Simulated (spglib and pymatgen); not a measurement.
Simulated powder pattern, Co Kα, λ = 1.79026 Å (kinematic, ideal powder, no thermal factors, no anomalous dispersion; the 14 strongest lines at most, above 1 %, up to 2θ = 90°):

```tsv
2θ (°)	I/Imax (%)
22.19	39
23.01	57
25.47	49
26.52	100
26.75	88
28.90	84
28.99	99
29.08	79
29.23	88
29.32	72
30.30	91
35.12	89
35.98	42
41.82	34
```

Which structure gives this pattern?
A. CsLiSO4, Pnma (No. 62), a = 8.9113 Å, b = 5.5217 Å, c = 9.7247 Å, α = β = γ = 90.00°
B. CsPSO2, P-1 (No. 2), a = 8.0139 Å, b = 8.1894 Å, c = 8.8424 Å, α = 83.42°, β = 65.42°, γ = 74.47°
C. CsLiSO4, P2₁/c (No. 14), a = 5.4987 Å, b = 9.1601 Å, c = 10.9476 Å, α = γ = 90.00°, β = 119.89°
D. CsHS2O7, P-1 (No. 2), a = 5.5248 Å, b = 8.2110 Å, c = 8.8984 Å, α = 94.37°, β = 101.95°, γ = 105.79°

B, CsPSO2, P-1 (No. 2), a = 8.0139 Å, b = 8.1894 Å, c = 8.8424 Å, α = 83.42°, β = 65.42°, γ = 74.47°

Other candidates: CsLiSO4, DFT-relaxed, Materials Project mp-6726; CsHS2O7, DFT-relaxed, Materials Project mp-1190463; CsLiSO4, DFT-relaxed, Materials Project mp-6597.

Coordinates from mp-1105710 of the Materials Project (computed, not measured). Analysis: spglib and pymatgen, 0.01 Å.
